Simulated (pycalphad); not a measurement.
All values are pycalphad results on the COST 507 light-alloy database (1999) (1 atm), not direct measurements. The data set is of 1999 and partly superseded. Phase fractions are per mole of atoms. Diffusion is slow at the low end, where real alloys seldom reach equilibrium.

**Question.** Give the equilibrium state of Cu-51.1Zn (at.%) at 502 °C.

**Answer.** BCC_A2, fraction 0.768, with 49.6 Zn at.%; CUZN_GAMMA, fraction 0.232, with 56.2 Zn at.%.

**Question.** Give the equilibrium state of Cu-51.1Zn (at.%) at 202 °C.

**Answer.** 
```
T = 475.00 K, P = 101325 Pa, N = 1 mol of atoms
G = -31045 J/mol, H = -7258 J/mol, S = 50.08 J/(mol K)  (SER reference)
chemical potentials (J/mol): Cu -27412, Zn -34521
phase             fraction      x(Cu)      x(Zn)
BCC_B2              0.9327     0.4952     0.5048
CUZN_GAMMA          0.0673     0.4033     0.5967
```

Database names, with the compositions (at.%) that they take in these runs: CUZN_GAMMA: Zn 56-61 Cu 39-44. BCC_A2 is bcc; BCC_B2 is ordered bcc (B2).
